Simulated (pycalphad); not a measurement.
An equivalent pycalphad script:

```python
from pycalphad import Database, equilibrium, calculate, variables as v
import numpy as np
db = Database('COST507.tdb')
comps = ['AL', 'CU', 'VA']
phases = ['ALCU_DELTA', 'ALCU_EPSILON', 'ALCU_ETA', 'ALCU_PRIME', 'ALCU_THETA', 'ALCU_ZETA', 'BCC_A2', 'FCC_A1', 'GAMMA_D83', 'GAMMA_H', 'LIQUID']
eq = equilibrium(db, comps, phases, {v.X('CU'): 0.0029, v.T: np.arange(1100, 399, -25), v.P: 101325, v.N: 1}, output=['HM', 'SM'])
```

CALPHAD calculation (pycalphad, COST 507 light-alloy database (1999)), 1 atm. The database dates from 1999; later assessments differ in places, in temperatures and in the compounds included. Phase fractions are per mole of atoms. Diffusion is slow at the low end, where real alloys seldom reach equilibrium.

Results at three of the temperatures:

```
T = 775.00 K, P = 101325 Pa, N = 1 mol of atoms
G = -28989 J/mol, H = 13011 J/mol, S = 54.19 J/(mol K)  (SER reference)
chemical potentials (J/mol): Al -28829, Cu -84220
phase             fraction      x(Al)      x(Cu)
FCC_A1              1.0000     0.9971     0.0029
```

```
T = 675.00 K, P = 101325 Pa, N = 1 mol of atoms
G = -23771 J/mol, H = 10048 J/mol, S = 50.10 J/(mol K)  (SER reference)
chemical potentials (J/mol): Al -23626, Cu -73748
phase             fraction      x(Al)      x(Cu)
FCC_A1              1.0000     0.9971     0.0029
```

```
T = 600.00 K, P = 101325 Pa, N = 1 mol of atoms
G = -20138 J/mol, H = 7906 J/mol, S = 46.74 J/(mol K)  (SER reference)
chemical potentials (J/mol): Al -20004, Cu -66238
phase             fraction      x(Al)      x(Cu)
FCC_A1              0.9998     0.9972     0.0028
ALCU_THETA          0.0002     0.6695     0.3305
```

Changes of the phase set, refined by bisection:

```json
[
 {"T (°C)": "658.5", "phases above": "LIQUID", "phases below": "FCC_A1 + LIQUID"},
 {"T (°C)": "642.4", "phases above": "FCC_A1 + LIQUID", "phases below": "FCC_A1"},
 {"T (°C)": "328.4", "phases above": "FCC_A1", "phases below": "ALCU_THETA + FCC_A1"}
]
```

Database names, with the compositions (at.%) that they take in these runs: ALCU_THETA: Al 67 Cu 33. FCC_A1 is fcc.
